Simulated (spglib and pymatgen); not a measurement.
# TbMgCo$_{4}$: a form to analyse

A powder of TbMgCo4 is cubic.

Simulated powder pattern, Ag Kα, λ = 0.560885 Å (kinematic, ideal powder, no thermal factors, no anomalous dispersion; the 18 strongest lines at most, above 1 %, up to 2θ = 30°):

```tsv
2θ (°)	I/Imax (%)
7.95	20
9.18	21
13.00	35
15.25	100
15.93	31
20.09	5.7
20.62	11
22.61	15
24.00	34
26.16	24
27.39	4.7
27.78	5.4
29.32	6.5
```

What lattice and cell parameters give these lines?

With 1/d² = (h² + k² + l²)/a², the values of sin²θ stand in the ratios 3 : 4 : 8 : 11 : 12 : 19 : 20 : 24 : 27 : 32 : 35 : 36 : 40. Centring F, a = 7.0089 Å, b = 7.0089 Å, c = 7.0089 Å, α = 90.00°, β = 90.00°, γ = 90.00°. Lines: 7.95° (111), 9.18° (200), 13.00° (220), 15.25° (311), 15.93° (222), 20.09° (331), 20.62° (420), 22.61° (422), 24.00° (511)+(333), 26.16° (440), 27.39° (531), 27.78° (442)+(600), 29.32° (620). The structure behind the pattern has space group F-43m (No. 216); the lines alone need not fix it.

Coordinates from mp-1070837 of the Materials Project (computed, not measured). (spglib and pymatgen; tolerance 0.01 Å.)
